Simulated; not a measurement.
# Bands, cutoff and cost in G0W0 for HfS2 (1T monolayer)

Wanted: a G0W0 gap for HfS2 (1T monolayer) that is converged in bands and cutoff, or an estimate of the limit.

Method: G0W0 on PBE, plane waves, PAW; PAW set soft_1.

## Step 1: The starting structure

The cell holds 3 atoms: 1 Hf and 2 S. Cell: a = 3.622 Å, b = 3.622 Å, c = 29.000 Å, α = 90.0°, β = 90.0°, γ = 120.0°. Vacuum lies along c.

The structure was relaxed with PBE-D3(BJ). The runs that relaxed it are not among those shown. Spin-orbit coupling is left out unless a step names it. The Coulomb interaction is cut off across the vacuum.

## Step 2: 196 empty bands, screening to 41 eV

G0W0 replaces the xc potential by the self-energy, built once from these orbitals. Only a window of levels is corrected, while the sums run over the empty bands that the input names. This step takes PAW set soft_1 files.

Input file input.yaml:

```yaml
crystal:
  lattice:
    - [3.6221840778, 0.0, 0.0]
    - [-1.8110920389, 3.1369034286, 0.0]
    - [0.0, 0.0, 29.0]
  atoms:
    - { symbol: Hf, position: [0.0, 0.0, 0.5] }
    - { symbol: S, position: [0.3333333333, 0.6666666667, 0.550103846] }
    - { symbol: S, position: [0.6666666667, 0.3333333333, 0.449896154] }
  periodic: [true, true, false]
kpoints:
  mp_grid: { grid: [6, 6, 1] }
hamiltonian:
  xc: pbe
  pseudopotentials: { kind: paw, paw: { folder: soft_1 } }
scf:
  occupations: { method: fixed }
gw:
  n_empty_bands: 196
  ecut_chi: 41
  qp_bands: [v2, c2]
  qp_kpoints: band_edges
  screening: { model: contour_deformation }
```

Run with:

```bash
$ dft run input.yaml --threads 8 --pin off --max-ram 17510MiB --backend cpu --events-out ev --progress --plain --runs-dir out
```

Numbers of over 12 decimals in the logs are rounded to 6 here.

What it wrote:

```text
Engine: dft, aarch64-unknown-linux-gnu
Pseudopotentials: kind: paw
Pseudopotential: Hf, paw, valence charge 26, recommended cutoff 420 eV (normal), soft_1/Hf.paw
Pseudopotential: S, paw, valence charge 6, recommended cutoff 420 eV (normal), soft_1/S.paw
Functional definition: PBE
  parameter kappa = 0.804
  parameter beta = 0.066725
  exchange = pbe_x(kappa = kappa, mu = beta*pi^2/3)
  correlation = pbe_c(beta = beta)
Crystal: 3 atoms, lattice volume = 329.511 Å³
Basis set: ecut = 420 eV, 6337 PW (Γ)
Bands: 23, of which v1, the nominal top of the filled ones, is band 19 counted from 1 (18 counted from 0)
Symmetry: 12 space group operations
Space group: P-3m1 (ITA 164), of the structure as read, at distance tolerance 6.9e-5 Å
k-points: 7 of 36
Non-local potential: Hf, projectors of the file, l = 0: 3, l = 1: 2, l = 2: 2, l = 3: 3
Non-local potential: S, projectors of the file, l = 0: 2, l = 1: 2, l = 2: 1
PAW form: soft (Blöchl's): semilocal exchange-correlation on the pseudo side does not see the compensation charge
PAW one-centre angular grid: Hf, 590 points (default); XC on 64 Gauss nodes
PAW one-centre angular grid: S, 110 points (default); XC on 64 Gauss nodes
Initial density: superposition of atomic densities (neutral atoms: chi_scale 0, normalization atom)
Initial wavefunctions: pseudopotential atomic-orbital guess
Functional: x = pbe(κ = 0.804, μ = 0.219515), c = pbe(β = 0.066725)
SCF iter   1: F=—  HF=-17531.934595 eV  |F-HF|=—  |Δ(HF+E_count)|=         —  Δρ=2.39e-2  dr2=3.04e0  ethr=3.10e-3  ⟨swp⟩=7.1  Hψ=902  notcnv=0  defer=11
preconditioner: auto → none  [insulator: Δε(μ)=2.184 eV  Ē_g=11.544 eV  n_scr=16 (ndim 8)  ℏωp=11.2 eV  f_vac=0.769  ε∞_Penn≈1.9]
SCF iter   2: F=—  HF=-17531.243721 eV  |F-HF|=—  |Δ(HF+E_count)|=   6.91e-1  Δρ=1.27e-2  dr2=1.06e0  ethr=3.10e-3  ⟨swp⟩=4.1  Hψ=457  notcnv=0  defer=13
SCF iter   3: F=—  HF=-17531.080000 eV  |F-HF|=—  |Δ(HF+E_count)|=   1.64e-1  Δρ=6.41e-3  dr2=2.81e-1  ethr=2.78e-3  ⟨swp⟩=4.7  Hψ=400  notcnv=0  defer=14
SCF iter   4: F=—  HF=-17531.031288 eV  |F-HF|=—  |Δ(HF+E_count)|=   4.87e-2  Δρ=3.27e-3  dr2=2.94e-2  ethr=7.40e-4  ⟨swp⟩=3.3  Hψ=326  notcnv=0  defer=13
SCF iter   5: F=—  HF=-17531.032554 eV  |F-HF|=—  |Δ(HF+E_count)|=   1.27e-3  Δρ=7.92e-4  dr2=1.21e-3  ethr=7.75e-5  ⟨swp⟩=3.1  Hψ=337  notcnv=0  defer=13
SCF iter   6: F=—  HF=-17531.032328 eV  |F-HF|=—  |Δ(HF+E_count)|=   2.26e-4  Δρ=2.28e-4  dr2=2.08e-4  ethr=3.18e-6  ⟨swp⟩=3.4  Hψ=408  notcnv=0  defer=13
SCF iter   7: F=—  HF=-17531.032290 eV  |F-HF|=—  |Δ(HF+E_count)|=   3.76e-5  Δρ=3.06e-5  dr2=2.35e-6  ethr=5.47e-7  ⟨swp⟩=3.1  Hψ=321  notcnv=0  defer=13
SCF iter   8: F=—  HF=-17531.032291 eV  |F-HF|=—  |Δ(HF+E_count)|=   1.06e-6  Δρ=8.74e-6  dr2=1.16e-7  ethr=6.19e-9  ⟨swp⟩=3.3  Hψ=389  notcnv=0  defer=13
SCF iter   9: F=-17531.032291 eV  HF=-17531.032291 eV  |F-HF|=5.58e-8  |Δ(HF+E_count)|=   6.88e-8  Δρ=3.08e-6  dr2=6.23e-8  ethr=2.63e-10  ⟨swp⟩=13.3  Hψ=989  notcnv=0
SCF 1 converged in 9 iterations: F = -17531.032291 eV  dr2 = 6.23e-8
  greatest PAW one-centre occupation: 0.999 electrons in one spin orbital (limit 2), on the Hf atom at site 0 (counted from 0), in its partial waves of l = 0
NSCF: frozen V_eff on 7 k-points
G₀W₀ screening: q 1/7
[... further progress lines ...]
SCF converged after 9 iterations
Free energy (F): -17531.032291 eV
Harris-Foulkes:  -17531.032291 eV  (|F-HF|=5.58e-8)
Internal energy: -17531.032291 eV  (E = F + TS)
E sigma→0 (E₀):  -17531.032291 eV
Fermi energy:    -6.341143 eV
--- Per-component energies (eV) ---
  E_band       = -790.043601
  E_kinetic    = 615.965339
  E_local      = -78380.823152  (includes V_loc(G=0)·N_el)
  E_nonlocal   = 130.046788
  E_hartree    = 38671.467029
  E_xc         = -443.790335
  E_vxc        = -419.383007  (∫ρ·V_xc dr)
  E_paw        = -8914.800870  (= ΣΔE_a)
  E_vpaw       = -78.828864  (= ΣTr[D̂ρ^β])
  E_aug_tail   = 0.000081  (compensation charges beyond the density's cutoff)
  E_ewald      = 30790.902828
  E_smearing   = -0.000000  (= −TS)
  E_closure    = 0.000000  (closes the sum)
  Σ components = -17531.032291   (vs F -17531.032291, Δ=0.00e0)
--- Band table (eV; the first three rows and the last of 7) ---
  k-point 0: bands = [... 15 lower, -8.9663, -7.2545, -6.3411, -6.3411, -4.2905, -4.2905, -3.5759, -1.0318]
  k-point 1: bands = [... 15 lower, -8.8202, -7.8622, -6.9286, -6.8538, -4.4287, -3.5145, -3.0519, -1.4604]
  k-point 2: bands = [... 15 lower, -8.8882, -8.7045, -7.3855, -7.2488, -4.9388, -2.6011, -2.3726, -0.6269]
  k-point 6: bands = [... 15 lower, -9.7982, -8.2329, -8.2329, -8.1519, -3.5358, -2.7287, -2.7287, -0.4100]
--- G₀W₀: contour deformation, 7 samples at zero and on the imaginary axis and 2 off it, 36 q-points, 196 empty bands' worth ---
  eigenvalues of the whole cell's RPA ε∞ on this k-mesh (on a slab, of 1 + 4πα/V) = 1.1559, 3.1651, 3.1651; static W/v taken at q = 0 is 0.524153
  bands read: the sum over 215 bands ends inside a degenerate multiplet in 1 slot, whose members it reads at an even weight; the widest, k=6: bands 215 to 216 (counted from 1) at 1/2 each
  gw.qp_kpoints: band_edges: 7 of 7 stored k-points solved, in 1 pass; an edge of the gap read off the rows below is read off those points alone
    ik  band        ε_KS         Σx   Σc(E_QP)       V_xc       Z   E_QP_lin       E_QP  E_QP is
     0    18     -6.3411   -18.6225     2.0488   -16.3284  0.7360    -6.5882    -6.5864  root
     0    19     -6.3411   -18.6225     2.0488   -16.3284  0.7360    -6.5882    -6.5864  root
     0    20     -4.2905   -10.7608    -4.1669   -15.9050  0.7385    -3.2730    -3.3132  root
     0    21     -4.2905   -10.7608    -4.1669   -15.9050  0.7385    -3.2730    -3.3132  root
     1    18     -6.9286   -18.1293     1.9992   -15.8463  0.7308    -7.2149    -7.2124  root
     1    19     -6.8538   -17.8852     2.3618   -15.1564  0.7243    -7.2256    -7.2208  root
     1    20     -4.4287   -10.4173    -3.9424   -15.2824  0.7399    -3.4713    -3.5060  root
     1    21     -3.5145   -11.2166    -4.3136   -16.5180  0.7253    -2.4799    -2.5267  root
     2    18     -7.3855   -18.3557     2.3528   -15.6450  0.7249    -7.7483    -7.7434  root
     2    19     -7.2488   -18.0170     2.4850   -15.1602  0.7166    -7.6260    -7.6206  root
     2    20     -4.9388   -10.0735    -3.6299   -14.5645  0.7438    -4.0499    -4.0777  root
     2    21     -2.6011   -11.3724    -4.9412   -17.3536  0.7090    -1.5106    -1.5611  root
     3    18     -7.6539   -17.9866     2.6660   -14.8908  0.7105    -8.0919    -8.0836  root
     3    19     -7.3955   -18.5974     2.5132   -15.7051  0.7246    -7.7799    -7.7746  root
     3    20     -5.1223   -10.2408    -3.4572   -14.5447  0.7436    -4.2498    -4.2756  root
     3    21     -2.1976   -11.8301    -5.2683   -18.1856  0.7050    -1.0488    -1.1104  root
     4    18     -7.9246   -17.9170     2.3351   -15.2420  0.7142    -8.2704    -8.2644  root
     4    19     -6.9419   -18.2069     2.4361   -15.4235  0.7217    -7.2935    -7.2892  root
     4    20     -3.9554   -10.3755    -4.2655   -15.5777  0.7293    -2.9784    -3.0187  root
     4    21     -3.7078   -10.7208    -3.8195   -15.4488  0.7292    -2.7651    -2.7993  root
     5    18     -8.3201   -18.2569     2.7522   -15.1225  0.7002    -8.7096    -8.7023  root
     5    19     -7.5986   -18.1463     2.6475   -15.1000  0.7106    -8.0036    -7.9974  root
     5    20     -4.2088   -10.5846    -3.7973   -15.2740  0.7344    -3.2820    -3.3166  root
     5    21     -2.8179   -10.8622    -4.6068   -16.4578  0.7146    -1.7851    -1.8291  root
     6    18     -8.2329   -18.3721     2.8539   -15.1577  0.6865    -8.5993    -8.5934  root
     6    19     -8.1519   -18.1485     2.9472   -14.7276  0.7032    -8.6350    -8.6256  root
     6    20     -3.5358   -10.2891    -4.5699   -15.8181  0.7325    -2.5302    -2.5767  root
     6    21     -2.7287   -10.9503    -4.6190   -16.5576  0.7084    -1.6963    -1.7403  root
```

It took 19 s on 8 threads of Arm Neoverse V2, shared host; peak memory 1.8 GiB; 2.3 min of CPU time.

This step gave:

| Quantity | Value |
| --- | --- |
| bands summed | 215 |
| plane waves in the screening matrix | 169 |
| q-points in the mesh | 36 |
| G0W0 gap on the mesh | 2.311 eV |
| k of the valence top | 0, 0, 0 |
| k of the conduction bottom | 0, -0.5, 0 |
| starting gap on the mesh | 1.219 eV |
| Z at the valence top | 0.7360 |
| Z at the conduction bottom | 0.7436 |
| least direct G0W0 gap on the computed points | 3.273 eV |

The gap on the mesh goes from 1.22 eV to 2.31 eV, a correction of +1.09 eV. Between the two edge states, bare exchange in place of the xc potential would open the gap by 6.60 eV, and correlation takes back 5.51 eV.

## Step 3: 485 empty bands, screening to 75 eV

Another rung: the empty bands reach about as high as the screening cutoff, so the two stay in balance.

input.yaml, as its differences from that of step 2:

```diff
@@ -17,5 +17,6 @@
   occupations: { method: fixed }
+  convergence: { dr2_threshold: 1.0e-10 }
 gw:
-  n_empty_bands: 196
-  ecut_chi: 41
+  n_empty_bands: 485
+  ecut_chi: 75.0
   qp_bands: [v2, c2]
```

What it wrote:

```text
[...]
Crystal: 3 atoms, lattice volume = 329.511 Å³
Basis set: ecut = 420 eV, 6337 PW (Γ)
Bands: 23, of which v1, the nominal top of the filled ones, is band 19 counted from 1 (18 counted from 0)
[... 1 set-up line left out ...]
[...]
k-points: 7 of 36
[...]
SCF iter   1: F=—  HF=-17531.934595 eV  |F-HF|=—  |Δ(HF+E_count)|=         —  Δρ=2.39e-2  dr2=3.04e0  ethr=3.10e-3  ⟨swp⟩=7.1  Hψ=902  notcnv=0  defer=11
[...]
SCF iter  11: F=-17531.032291 eV  HF=-17531.032291 eV  |F-HF|=8.37e-11  |Δ(HF+E_count)|=  2.66e-10  Δρ=6.39e-8  dr2=1.23e-11  ethr=1.00e-12  ⟨swp⟩=12.0  Hψ=1245  notcnv=0
SCF 1 converged in 11 iterations: F = -17531.032291 eV  dr2 = 1.23e-11
[...]
NSCF: frozen V_eff on 7 k-points
G₀W₀ screening: q 1/7
[... further progress lines ...]
SCF converged after 11 iterations
Free energy (F): -17531.032291 eV
[...]
Internal energy: -17531.032291 eV  (E = F + TS)
E sigma→0 (E₀):  -17531.032291 eV
Fermi energy:    -6.341305 eV
[...]
--- Band table (eV; the first three rows and the last of 7) ---
  k-point 0: bands = [... 15 lower, -8.9665, -7.2547, -6.3413, -6.3413, -4.2907, -4.2907, -3.5761, -1.0319]
  k-point 1: bands = [... 15 lower, -8.8204, -7.8624, -6.9287, -6.8540, -4.4289, -3.5147, -3.0521, -1.4606]
  k-point 2: bands = [... 15 lower, -8.8884, -8.7047, -7.3857, -7.2489, -4.9390, -2.6013, -2.3728, -0.6270]
  k-point 6: bands = [... 15 lower, -9.7984, -8.2331, -8.2331, -8.1521, -3.5360, -2.7289, -2.7289, -0.4102]
[...]
0    18     -6.3413   -18.6225     1.7593   -16.3284  0.7278    -6.8853    -6.8760  root
     0    19     -6.3413   -18.6225     1.7593   -16.3284  0.7278    -6.8853    -6.8760  root
     0    20     -4.2907   -10.7609    -4.4012   -15.9051  0.7330    -3.5262    -3.5478  root
     0    21     -4.2907   -10.7609    -4.4012   -15.9051  0.7330    -3.5262    -3.5478  root
     1    18     -6.9287   -18.1293     1.7330   -15.8463  0.7234    -7.4892    -7.4786  root
     1    19     -6.8540   -17.8852     2.1145   -15.1564  0.7161    -7.4827    -7.4682  root
     1    20     -4.4289   -10.4174    -4.1678   -15.2825  0.7344    -3.7134    -3.7317  root
     1    21     -3.5147   -11.2168    -4.5648   -16.5180  0.7188    -2.7538    -2.7782  root
[...]
6    18     -8.2331   -18.3721     2.6318   -15.1577  0.6780    -8.8299    -8.8156  root
     6    19     -8.1521   -18.1485     2.7318   -14.7276  0.6969    -8.8631    -8.8412  root
     6    20     -3.5360   -10.2892    -4.8009   -15.8182  0.7272    -2.7833    -2.8080  root
     6    21     -2.7289   -10.9504    -4.8672   -16.5577  0.7018    -1.9674    -1.9888  root
```

Run time: 92 s. Hardware: 8 threads; peak memory 4.6 GiB; 12 min of CPU time.

Numbers from this step:

```
bands summed                                 : 504
plane waves in the screening matrix          : 515
q-points in the mesh                         : 36
G0W0 gap on the mesh                         : 2.387 eV
k of the valence top                         : 0, 0, 0
k of the conduction bottom                   : 0, -0.5, 0
starting gap on the mesh                     : 1.219 eV
Z at the valence top                         : 0.7278
Z at the conduction bottom                   : 0.7381
least direct G0W0 gap on the computed points : 3.328 eV
```

Against the run with 6×6×1 mesh, 196 empty bands, screening to 41 eV, PAW set soft_1 files, the gap moves by +0.08 eV.

## Step 4: Convergence and cost

Times are wall times on 8 threads of Arm Neoverse V2, shared host, good to a factor of about two.

```
 mesh           files            frequency  bands summed  cutoff (eV)  start (eV)  G0W0 (eV)  time  host memory (GiB)
6×6×1  PAW set soft_1  contour deformation           215           41       1.219      2.311  19 s                1.8
6×6×1  PAW set soft_1  contour deformation           504           75       1.219      2.387  92 s                4.6
```

The parts of the quasiparticle energy at the two band edges (eV; QP = start + Σx + Σc − Vxc):

```
      run               edge  start      Σx     Σc     Vxc     Z     QP
215 bands        valence top  -6.34  -18.62   2.05  -16.33  0.74  -6.59
215 bands  conduction bottom  -5.12  -10.24  -3.46  -14.54  0.74  -4.28
504 bands        valence top  -6.34  -18.62   1.76  -16.33  0.73  -6.88
504 bands  conduction bottom  -5.12  -10.24  -3.67  -14.54  0.74  -4.49
```

## Step 5: Outcome

```yaml
215_bands_41_ev: 2.311 eV
504_bands_75_ev: 2.387 eV
estimated_limit_in_bands_and_cutoff: 2.44 eV
mesh_and_start: 6×6×1, PBE
```

What this shows: A line in one over the bands through the two rungs gives 2.44 eV, +0.06 eV from the top rung; with two points alone it is an unchecked estimate. The rungs stand 0.13 eV (215 bands) and 0.06 eV (504 bands) from it. From 215 to 504 bands the gap moves by +0.08 eV while the time grows 4.8-fold. Σc changes by −0.29 eV at the valence top and −0.21 eV at the conduction bottom, so the levels themselves move more than the gap between them. The mesh in the plane is coarse for a sheet; gap and any exciton binding can still move on denser ones. The many-body steps are scalar-relativistic: spin-orbit coupling is not in them.

[Paths, hosts, dates, memory and timing lines, banners, echoed tables and standing remarks are left out of the program output.]

[Logs are printed without paths, hosts, clocks, repeated set-up lines and the standing remarks that a program may print on its own settings, such as how far it seeks lower states.]

[Runs of the session that timed out or met a known fault of the program may be left out.]

[Cells called generated may have been cut or substituted from an entry of the Crystallography Open Database or the Materials Project.]

[Hosts, paths, dates, database ids (printed as entryN), source tags and the programs' standing remarks are cut or masked in the printed files.]
